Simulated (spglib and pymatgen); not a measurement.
An unreduced description of a crystal follows.

```xyz
18
Lattice="2.7467 -3.9036 -6.1988 0.7304 5.7072 5.3011 9.2825 -19.0560 -2.3323" Properties=species:S:1:pos:R:3 pbc="T T T"
Ni     9.1041   -12.0563    -0.0955
Ni     9.9150   -15.9213    -4.7204
Ni     4.7236    -3.7713    -0.4168
Ni     3.1824    -5.6135    -1.0931
Te     5.1192    -9.5490    -1.4983
Te     1.7512     3.0982     1.8723
Te     7.9782   -11.9858    -4.3152
Te     2.7940     0.1301    -0.0523
Y      4.3009    -1.7564     1.9943
Y      5.9373    -6.3645    -0.9258
Y      4.0958    -3.9707    -3.2492
Y     11.1149   -18.5555    -5.3651
Y      6.5882   -12.3381    -1.4121
Y      6.5092    -9.1967    -4.4013
Y      1.9824    -2.9793    -0.4484
Y      9.0016   -17.5641    -2.5642
Y      7.8904    -9.4631     0.4135
Y      9.5268   -14.0713    -2.5066
```

Question: What is the symmetry of this crystal? Give space group, standard cell and sites.

Answer: Orthorhombic, point group mmm, Pearson symbol oS36; the primitive cell holds 18 atoms. Sites, in one of the equivalent choices of origin:

Space group Cmcm (No. 63); a = 4.019 Å, b = 15.122 Å, c = 15.035 Å, α = 90.00°, β = 90.00°, γ = 90.00°

| atom | site | symmetry | x | y | z |
|---|---|---|---|---|---|
| Y | 8f | m.. | 0.0000 | 0.0401 | 0.6233 |
| Y | 8f | m.. | 0.0000 | 0.2588 | 0.1275 |
| Y | 4c | m2m | 0.0000 | 0.6050 | 0.2500 |
| Ni | 4c | m2m | 0.0000 | 0.4125 | 0.2500 |
| Ni | 4c | m2m | 0.0000 | 0.1853 | 0.7500 |
| Te | 8f | m.. | 0.0000 | 0.6154 | 0.0397 |

Coordinates from mp-1207773 of the Materials Project (computed, not measured). (spglib and pymatgen; tolerance 0.01 Å.)
